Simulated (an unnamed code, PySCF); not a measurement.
The pair A = PH3 (SMILES P) (first 4 atoms), B = C2H6 (SMILES CC); geometry from B3LYP-D3(BJ)/def2-TZVP.
(charge 0, multiplicity 1):
```csv
atom,x (Å),y (Å),z (Å)
P,0.1324,0.2991,0.7238
H,0.4051,-0.0099,-0.6341
H,1.4402,0.7908,0.9653
H,0.4482,-1.0076,1.1750
C,0.6355,0.2411,4.4021
C,-0.7584,-0.3598,4.5579
H,1.1127,0.3961,5.3718
H,0.5952,1.2079,3.8965
H,1.2873,-0.4113,3.8173
H,-0.7188,-1.3316,5.0541
H,-1.2394,-0.5011,3.5883
H,-1.4044,0.2887,5.1528
```

Rows in 6-31G* carry no dispersion term and start afresh at each structure (6-31G* with six Cartesian d functions).

Programs: unnamed code (Gaussian orbitals); PySCF for 6-31G* rows.

Total energies (hartree), monomers frozen at their geometry in the pair:

```tsv
structure	HF/6-31G*	HF/aug-cc-pV(D+d)Z	B3LYP/def2-TZVPPD
AB	-421.6747979	-421.7135623	-423.0431805
A in the pair's basis	-342.4475654	-342.4776596	-343.1778517
B in the pair's basis	-79.2287130	-79.2373815	-79.8663512
A	-342.4474019	-342.4774919	-343.1777820
B	-79.2285975	-79.2372662	-79.8663331
```

Q: Work out the interaction energy without and with the counterpoise correction, and the superposition error, for each level.

A: 
E(AB) − E(A) − E(B), times 627.509 kcal/mol, with the monomers in their own basis and then in the pair's basis:
- HF/6-31G*: 0.75 uncorrected, 0.93 corrected; the monomers gain 0.18 kcal/mol from borrowed functions
- HF/aug-cc-pV(D+d)Z: 0.75 uncorrected, 0.93 corrected; the monomers gain 0.18 kcal/mol from borrowed functions
- B3LYP/def2-TZVPPD: 0.59 uncorrected, 0.64 corrected; the monomers gain 0.06 kcal/mol from borrowed functions

The unnamed code is an electronic-structure program.
